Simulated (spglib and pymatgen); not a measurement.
## SrNiGe$_{2}$: a form to analyse

```cif
data_Ge8Ni4Sr4
_chemical_formula_sum 'Sr4 Ni4 Ge8'
_space_group_name_H-M_alt 'Cmcm'
_space_group_IT_number 63
_space_group_name_Hall '-C 2c 2'
_cell_length_a 4.40240
_cell_length_b 17.16353
_cell_length_c 4.17729
_cell_angle_alpha 90.000
_cell_angle_beta 90.000
_cell_angle_gamma 90.000
loop_
_space_group_symop_operation_xyz
  'x, y, z'
  '-x, -y, -z'
  '-x, -y, z+1/2'
  'x, y, -z+1/2'
  'x, -y, -z'
  '-x, y, z'
  '-x, y, -z+1/2'
  'x, -y, z+1/2'
  'x+1/2, y+1/2, z'
  '-x+1/2, -y+1/2, -z'
  '-x+1/2, -y+1/2, z+1/2'
  'x+1/2, y+1/2, -z+1/2'
  'x+1/2, -y+1/2, -z'
  '-x+1/2, y+1/2, z'
  '-x+1/2, y+1/2, -z+1/2'
  'x+1/2, -y+1/2, z+1/2'
loop_
_atom_site_label
_atom_site_type_symbol
_atom_site_symmetry_multiplicity
_atom_site_Wyckoff_symbol
_atom_site_fract_x
_atom_site_fract_y
_atom_site_fract_z
_atom_site_occupancy
Sr1 Sr 4 c 0.00000 0.10757 0.75000 1
Ni1 Ni 4 c 0.00000 0.68229 0.25000 1
Ge1 Ge 4 c 0.00000 0.54346 0.25000 1
Ge2 Ge 4 c 0.00000 0.25084 0.25000 1
```

Problem. Which lines does a powder of this crystal give with Ag Kα radiation (λ = 0.560885 Å)?

Solution. Simulated powder pattern, Ag Kα, λ = 0.560885 Å (kinematic, ideal powder, no thermal factors, no anomalous dispersion; the 30 strongest lines at most, above 1 %, up to 2θ = 30°):

| 2θ (°) | d (Å) | I/Imax (%) | hkl |
|---|---|---|---|
| 3.75 | 8.582 | 13 | (020) |
| 7.54 | 4.264 | 4.3 | (110) |
| 10.79 | 2.984 | 13 | (111) |
| 11.25 | 2.861 | 5.2 | (060) |
| 11.89 | 2.707 | 36 | (150) |
| 12.02 | 2.678 | 100 | (131) |
| 13.65 | 2.360 | 32 | (061) |
| 14.18 | 2.272 | 5.8 | (151) |
| 14.64 | 2.201 | 38 | (200) |
| 15.43 | 2.089 | 33 | (002) |
| 16.90 | 1.908 | 12 | (081) |
| 16.92 | 1.906 | 16 | (171) |
| 18.44 | 1.750 | 14 | (190) |
| 19.53 | 1.654 | 18 | (152) |
| 20.01 | 1.614 | 6.1 | (191) |
| 20.07 | 1.610 | 21 | (261) |
| 21.33 | 1.515 | 26 | (202) |
| 22.43 | 1.442 | 11 | (281) |
| 23.33 | 1.387 | 12 | (1 11 1) |
| 23.99 | 1.349 | 4.8 | (350) |
| 24.06 | 1.346 | 14 | (331) |
| 24.14 | 1.341 | 13 | (192) |
| 25.05 | 1.293 | 12 | (133) |
| 25.89 | 1.252 | 4.8 | (063) |
| 26.45 | 1.226 | 5.6 | (0 14 0) |
| 26.90 | 1.206 | 3.7 | (371) |
| 27.91 | 1.163 | 3.9 | (390) |
| 28.65 | 1.133 | 5.3 | (352) |
| 29.52 | 1.101 | 4.4 | (400) |
| 29.87 | 1.088 | 5.9 | (263) |

The structure is the DFT-relaxed one (GGA, GGA+U or r2SCAN) of Materials Project entry mp-13513. By spglib and pymatgen, symprec 0.01 Å.
